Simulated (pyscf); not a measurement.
This saddle point was located with ωB97X-D3(BJ)/def2-SVP in PySCF.

```xyz
7

Ga    -1.3132    -0.0811    -0.1167
C      0.3509     0.3410    -1.0695
H      0.8892     1.1339    -0.5238
H      0.1793     0.6724    -2.1050
H      0.9951    -0.5545    -1.0873
F     -0.9771    -0.4660     1.8421
H     -2.1296    -0.4871     1.2432
```

Surface: singlet, charge 0. Lowest wavenumbers (cm⁻¹): 1358i, 34, 144, 454, 470.

Question: What reaction is this the transition state of?

Answer: `[CH3][Ga]` [singlet] + `[FH]` ⇌ `[CH3][GaH][F]`, an insertion read from left to right: F–H broken and F–Ga, Ga–H formed. At CCSD(T)/def2-TZVPP + ΔMP2(QZVPP) it lies +19.5 kcal/mol from the left side and +59.1 kcal/mol from the right (each side as separated species at their lowest minima found). On the reactant side the descent ends in a complex, 4.1 kcal/mol under the separated species and 21.0 kcal/mol under the saddle at ωB97X-D3(BJ)/def2-TZVP. At ωB97X-D3(BJ) the barrier from the zero used here is 17.0 kcal/mol. This is the saddle that the search found; another between the same sides may lie lower. The CCSD(T) − MP2 part came from the unnamed code, without density fitting, on the same reference. The frozen core leaves the outer d or s,p core shells of the metals and heavy elements correlated in the MP2 and CC values, and def2-TZVPP describes them poorly, which can shift differences by a few kcal/mol. Elements up to Kr have no core potential and no relativistic terms here.
